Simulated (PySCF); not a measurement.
Gas-phase reaction: 3 I2 + 4 BH = 2 BI3 + 2 BH2

Energies from PySCF (xtb for GFN2), thermal terms from the rigid-rotor harmonic-oscillator model, ideal gas at 1 bar. † marks an energy on the PBE0/def2-TZVP geometry and frequencies; other levels use their own. MP2 and CCSD(T) freeze the core. Open shells (unrestricted): BH2 (multiplicity 2); the rest are closed-shell singlets. GFN2 has no spin-polarisation term. I: scalar-relativistic def2 core potential, no spin-orbit coupling. MP2 isn't extrapolated to the basis-set limit. CCSD(T) isn't extrapolated to the basis-set limit.

| level | ΔH°(298 K), kJ |
|---|---|
| BLYP/def2-TZVP† | -1254 |
| CCSD(T)/def2-SVP† | -1313 |
| GFN2-xTB | ? |
| HF/def2-TZVP† | ? |
| MP2/def2-SVP† | -1490 |
| PBE/def2-TZVP† | -1406 |
| PBE0/def2-SVP† | -1480 |
| PBE0/def2-TZVP | -1412 |
| LDA/def2-TZVP† | ? |
| ωB97X-V/def2-TZVP† | ? |

Question: Some entries are withheld; supply them.

Answer: 
- GFN2-xTB, ΔH°(298 K), kJ: -1417
- HF/def2-TZVP†, ΔH°(298 K), kJ: -1206
- LDA/def2-TZVP†, ΔH°(298 K), kJ: -1558
- ωB97X-V/def2-TZVP†, ΔH°(298 K), kJ: -1334
